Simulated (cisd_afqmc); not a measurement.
Input (AFQMC/CISD/cc-pV(D+d)Z; cisd_afqmc is a phaseless AFQMC code with CISD trial states that reads the integrals written by the unnamed code): A basis named .json is the Basis Set Exchange file of that set.

Input for the unnamed code:
```python
import cisd_afqmc

open("ham.yaml", "w").write("""\
crystal:
  periodic: [false, false, false]
  atoms:
    - {symbol: Si, position_ang: [-1.13951466, -0.08847745, 0.20955431]}
    - {symbol: Si, position_ang: [1.14296772, -0.03260259, -0.20687385]}
    - {symbol: H, position_ang: [-1.71000862, 1.08833758, 0.92220174]}
    - {symbol: H, position_ang: [-1.93685684, -0.34575631, -1.01612785]}
    - {symbol: H, position_ang: [1.95212443, -0.18959475, 1.02797943]}
    - {symbol: H, position_ang: [1.64639818, 1.14213393, -0.97157982]}
basis:
  gaussian:
    orbitals: cc-pV_D+d_Z.json
magnetization: {spin_polarized: true, initial_magnetization: 2}
correlation: {method: ccsd, electrons: outside_noble_gas, hamiltonian_folder: ham}
""")
rep = cisd_afqmc.dft("ham.yaml")
e_ccsd = rep["correlation"]["coupled_cluster"]["energy"]["hartree"]
out = cisd_afqmc.run("ham", e_ccsd, trial="CISD", walkers=100, populations=8, threads=8, dt=0.005, steps=40, early=24, settle=10, least=32,
    cut=5e-5, rank_cut=2e-4, target=0.0004, seconds=1500, seed=1, memory=17280, gpu=False)
```

Output:

```
orbitals 56, occupied [7, 5], factors 338 of 684, rank of the doubles 213 of 598
E(HF) = -580.120801
E(CCSD) on the cut factors = -580.335444, shift to the whole factors -0.000015
Energy of the trial state on the determinant = -580.335354
  tau behind 7.2 of longer steps, mean of the populations' last blocks
   2.0  -580.34269
   4.0  -580.34302
   6.0  -580.34185
   8.0  -580.34270
blocks 303 (0 outliers left out), error by blocks joined: 1: 0.00012, 2: 0.00016, 4: 0.00021, 8: 0.00024, 16: 0.00027
E(AFQMC/CISD) = -580.34255 +/- 0.00027
```

This triplet is an excited state, 1.0 eV above the singlet at CCSD(T)/cc-pV(Q+d)Z (unnamed code).
